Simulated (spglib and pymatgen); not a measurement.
A powder of HoCu4Pd is cubic.

Simulated powder pattern, Cu Kα, λ = 1.54184 Å (kinematic, ideal powder, no thermal factors, no anomalous dispersion; the 18 strongest lines at most, above 1 %, up to 2θ = 90°):

```tsv
2θ (°)	I/Imax (%)
22.07	6.9
25.54	2.7
36.43	54
43.01	100
45.02	21
57.60	2.1
59.24	1.1
65.56	19
70.10	29
77.39	22
81.66	1.7
88.69	8.6
```

**Question.** Index the lines and give the lattice centring and cell parameters.

**Answer.** With 1/d² = (h² + k² + l²)/a², the values of sin²θ stand in the ratios 3 : 4 : 8 : 11 : 12 : 19 : 20 : 24 : 27 : 32 : 35 : 40. Centring F, a = 6.975 Å, b = 6.975 Å, c = 6.975 Å, α = 90.00°, β = 90.00°, γ = 90.00°. Lines: 22.07° (111), 25.54° (200), 36.43° (220), 43.01° (311), 45.02° (222), 57.60° (331), 59.24° (420), 65.56° (422), 70.10° (511)+(333), 77.39° (440), 81.66° (531), 88.69° (620). The structure behind the pattern has space group F-43m (No. 216); the lines alone need not fix it.

Structure: Materials Project mp-1025134, relaxed with DFT. By spglib and pymatgen, symprec 0.01 Å.
